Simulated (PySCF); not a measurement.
Ligand exchange on a metal centre used in film growth or etching (Nb Cl-OH). All species are isolated molecules in the gas phase. One relaxed conformer stands for each flexible species; it need not be the lowest.

The charge on the central atom (Mulliken) from two functionals at the same geometries (BP86-D3(BJ)/def2-SVP), both in PySCF: PBE-D3(BJ)/def2-TZVP and TPSSh-D3(BJ)/def2-TZVP. 

```tsv
species	PBE-D3(BJ)/def2-TZVP (e)	TPSSh-D3(BJ)/def2-TZVP (e)
0 of 5 Cl replaced by OH ([Nb(Cl)5])	1.11	1.26
2 of 5 Cl replaced by OH ([Nb(Cl)3(OH)2])	1.50	1.70
3 of 5 Cl replaced by OH ([Nb(Cl)2(OH)3])	1.48	1.69
4 of 5 Cl replaced by OH ([Nb(Cl)(OH)4])	1.59	1.81
5 of 5 Cl replaced by OH ([Nb(OH)5])	1.66	1.92
```

Over these rows, drawn at random from the members with no instability flagged (it was tested for open shells, ions and some series alone), PBE minus TPSSh-D3(BJ): mean -0.21 e, from -0.26 e to -0.15 e.
